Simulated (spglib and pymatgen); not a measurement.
## TmFeO3 structure problem

Space group P6₃cm (No. 185); a = 6.0097 Å, b = 6.0097 Å, c = 11.6169 Å, α = 90.00°, β = 90.00°, γ = 120.00°

| atom | site | symmetry | x | y | z |
|---|---|---|---|---|---|
| Tm | 4b | 3.. | 0.3333 | 0.6667 | 0.2318 |
| Tm | 2a | 3.m | 0.0000 | 0.0000 | 0.2767 |
| Fe | 6c | ..m | 0.3340 | 0.3340 | 0.5005 |
| O | 6c | ..m | 0.3629 | 0.3629 | 0.3366 |
| O | 6c | ..m | 0.3038 | 0.3038 | 0.6668 |
| O | 4b | 3.. | 0.3333 | 0.6667 | 0.0235 |
| O | 2a | 3.m | 0.0000 | 0.0000 | 0.4749 |

Question: With the formal charges Tm +3, Fe +3, O -2, give the electrostatic site potentials and the Ewald energy per formula unit.

Answer: Ewald energy -169.95 eV per TmFeO3 (-16398 kJ/mol). Potentials: Tm (4b) -32.10 V, Tm (2a) -32.30 V, Fe (6c) -34.21 V, O (6c at 0.363, 0.363, 0.337) 22.85 V, O (6c at 0.304, 0.304, 0.667) 22.96 V, O (4b) 24.50 V, O (2a) 24.73 V (zero of potential: the cell average). This is the point-charge term alone, without repulsion, polarisation or covalency.

Coordinates from mp-558400 of the Materials Project (computed, not measured). Worked out with spglib and pymatgen to 0.01 Å.
